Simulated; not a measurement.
Input and output of a self-consistent single point for the (110) slab of Nb (cut from a parent of space group no. 229; 4 atoms in the cell) (unnamed code).

Method: PBE (plane waves, PAW; the unnamed code).

```yaml
crystal:
  lattice:
    - [2.87217, 0.00000, 0.00000]
    - [-3.82956, 2.70791, 0.00000]
    - [0.00000, 0.00000, 21.03530]
  atoms:
    - { symbol: Nb, position: [0.00000, 0.00000, 0.33277] }
    - { symbol: Nb, position: [0.00000, 0.50000, 0.44426] }
    - { symbol: Nb, position: [0.00000, 0.00000, 0.55574] }
    - { symbol: Nb, position: [0.00000, 0.50000, 0.66723] }
```

Reference input (self-consistent single point, DFT, PBE, plane waves, default PAW files): basis.ecutwfc = 420 eV; kpoints.mp_grid.grid = 13 13 1; hamiltonian.xc = pbe; hamiltonian.pseudopotentials = {kind: paw} (the program's default PAW files); scf.occupations.method = fermi_dirac; scf.occupations.width = 0.1 eV. This run's input differs from it in these lines:

Input for the unnamed code:
```diff
@@ -14,3 +14,3 @@
 kpoints:
-  mp_grid: { grid: [13, 13, 1] }
+  mp_grid: { grid: [19, 19, 1] }
 hamiltonian:
```

Output, abridged:

```
SCF iter   1: F=—  HF=-18207.256837 eV  |F-HF|=—  |Δ(HF+E_count)|=         —  Δρ=1.05e-2  dr2=3.32e0  ethr=1.77e-3  ⟨swp⟩=7.2  Hψ=14864  notcnv=0
all-band conjugate gradients solve this SCF's bands
preconditioner: auto → LDOS
SCF iter   2: F=—  HF=-18207.155311 eV  |F-HF|=—  |Δ(HF+E_count)|=   1.02e-1  Δρ=2.71e-3  dr2=7.89e-2  ethr=1.77e-3  ⟨swp⟩=1.9  Hψ=4173  notcnv=0
   [... lines left out ...]
SCF iter   5: F=—  HF=-18207.154421 eV  |F-HF|=—  |Δ(HF+E_count)|=   3.91e-6  Δρ=3.84e-5  dr2=6.76e-6  ethr=1.67e-7  ⟨swp⟩=2.2  Hψ=4592  notcnv=0
SCF iter   6: F=—  HF=-18207.154423 eV  |F-HF|=—  |Δ(HF+E_count)|=   2.18e-6  Δρ=1.43e-5  dr2=5.29e-7  ethr=1.30e-8  ⟨swp⟩=2.5  Hψ=5443  notcnv=0
SCF iter   7: F=—  HF=-18207.154423 eV  |F-HF|=—  |Δ(HF+E_count)|=   2.55e-7  Δρ=4.64e-6  dr2=1.44e-7  ethr=1.92e-10  ⟨swp⟩=8.9  Hψ=15557  notcnv=0
SCF iter   8: F=-18207.154423 eV  HF=-18207.154423 eV  |F-HF|=1.08e-9  |Δ(HF+E_count)|=  1.13e-10  Δρ=1.13e-6  dr2=4.90e-9  ethr=1.92e-10  ⟨swp⟩=5.0  Hψ=10006  notcnv=0
SCF 1 converged in 8 iterations: F = -18207.154423 eV  dr2 = 4.90e-9
Free energy (F): -18207.154423 eV
Internal energy: -18206.968597 eV  (E = F + TS)
E sigma→0 (E₀):  -18207.061510 eV
Entropy (-TS):   -0.185826 eV (-46.456 meV/atom)
Fermi energy:    5.516421 eV
--- Forces (eV/Å), atoms counted from 1 ---
  atom   1  Nb     0.00000000    -0.00000000     0.43707482
  atom   2  Nb    -0.00000000     0.00000000    -0.39214918
  atom   3  Nb     0.00000000    -0.00000000     0.39214918
  atom   4  Nb    -0.00000000     0.00000000    -0.43707482
--- Stress (GPa, compression-positive) ---
       -4.574957       0.556534      -0.000000
        0.556534      -4.181428      -0.000000
       -0.000000      -0.000000      -2.110674
  P = ⅓ Tr σ = -3.6224 GPa (-36.224 kbar)
  The stress holds the Pulay correction. Without it, at fixed plane waves, as pw.x and ABINIT print it: P = -3.6351 GPa
```

The run converged in 8 iterations. Against the reference run the free energy drops by 1.0 meV/atom and the largest force goes from 0.427 to 0.437 eV/Å.

The starting cell has typed, rounded lattice constants, without a prior relaxation at this level. The slab is cut from that crystal, and its faces are unrelaxed. Its lattice was rescaled by up to half a per cent. Spin polarisation is off.
